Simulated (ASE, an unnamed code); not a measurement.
One thermal frame of composition Al2Si2O7, cell Al16Si16O56, held well above this temperature first [in the CHGNet run: some atoms moved, others hardly; mean temperature 2416 K (target 2270 K); density 2.32 g/cm³, volume +3 % from the start cell's; mean pressure -0.9 GPa against a target of 0], 2270 K, computed in the unnamed code (plane waves, PAW) at several levels on the same positions and k-sampling (Γ only); no spin polarisation or spin-orbit coupling.

Warnings of the HSE06 run: stress exchange threshold loose, stress scf threshold loose. 

The frame comes from MD with CHGNet (ASE). The base level is PBE (cutoff 420 eV), whose static pressure on this k-sampling is -2.5 GPa. On the run's last frame a denser k-mesh moved the forces by 0.022 eV/Å rms, the static pressure by -0.03 GPa and the free energy by -1 meV/atom, which is about how far such values are converged. That check is the base level's; hybrids converge more slowly with the size of the cell. Differences between levels on one k-sampling err less than the absolute values. Cutoffs of the other levels: 500 eV for r2SCAN, the files' default (420 eV for most) otherwise. Volume per atom 14.47 Å³.

| level | static pressure less the base's (GPa) | rms force change from the base (eV/Å) | gap at the supercell's Γ (eV) | cost |
|---|---|---|---|---|
| PBE | 0 | 0 | 1.61 | (base) |
| r2SCAN | -4.4 | 0.20 | 2.08 | around 70 core-seconds (rough) |
| HSE06 | -4.8 | 0.26 | 3.09 | around 6 core-minutes (rough) |

The unnamed code is an electronic-structure program.
